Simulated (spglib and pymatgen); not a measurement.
**CsGaNiF6 structure problem**

```cif
data_Cs4F24Ga4Ni4
_chemical_formula_sum 'Cs4 Ga4 Ni4 F24'
_space_group_name_H-M_alt 'Imma'
_space_group_IT_number 74
_space_group_name_Hall '-I 2b 2'
_cell_length_a 7.21847
_cell_length_b 7.28455
_cell_length_c 10.24913
_cell_angle_alpha 90.000
_cell_angle_beta 90.000
_cell_angle_gamma 90.000
loop_
_space_group_symop_operation_xyz
  'x, y, z'
  '-x, -y, -z'
  '-x, -y+1/2, z'
  'x, y+1/2, -z'
  'x, -y, -z'
  '-x, y, z'
  '-x, y+1/2, -z'
  'x, -y+1/2, z'
  'x+1/2, y+1/2, z+1/2'
  '-x+1/2, -y+1/2, -z+1/2'
  '-x+1/2, -y, z+1/2'
  'x+1/2, y, -z+1/2'
  'x+1/2, -y+1/2, -z+1/2'
  '-x+1/2, y+1/2, z+1/2'
  '-x+1/2, y, -z+1/2'
  'x+1/2, -y, z+1/2'
loop_
_atom_site_label
_atom_site_type_symbol
_atom_site_symmetry_multiplicity
_atom_site_Wyckoff_symbol
_atom_site_fract_x
_atom_site_fract_y
_atom_site_fract_z
_atom_site_occupancy
Cs1 Cs 4 e 0.00000 0.25000 0.62042 1
Ga1 Ga 4 a 0.00000 0.00000 0.00000 1
Ni1 Ni 4 c 0.25000 0.25000 0.25000 1
F1 F 4 e 0.00000 0.75000 0.06188 1
F2 F 4 e 0.00000 0.25000 0.32601 1
F3 F 16 j 0.18703 0.04952 0.12254 1
```

Q: Treat the ions as point charges Cs +1, Ga +3, Ni +2, F -1: what are the Madelung potentials and the lattice sum per formula unit?

A: Ewald energy -111.19 eV per CsGaNiF6 (-10728 kJ/mol). Potentials: Cs (4e) -8.96 V, Ga (4a) -30.38 V, Ni (4c) -22.78 V, F (4e at 0.000, 0.750, 0.062) 14.78 V, F (4e at 0.000, 0.250, 0.326) 10.52 V, F (16j) 12.85 V (zero of potential: the cell average). This is the point-charge term alone, without repulsion, polarisation or covalency.

The structure is the DFT-relaxed one (GGA, GGA+U or r2SCAN) of Materials Project entry mp-1225948. By spglib and pymatgen, symprec 0.01 Å.
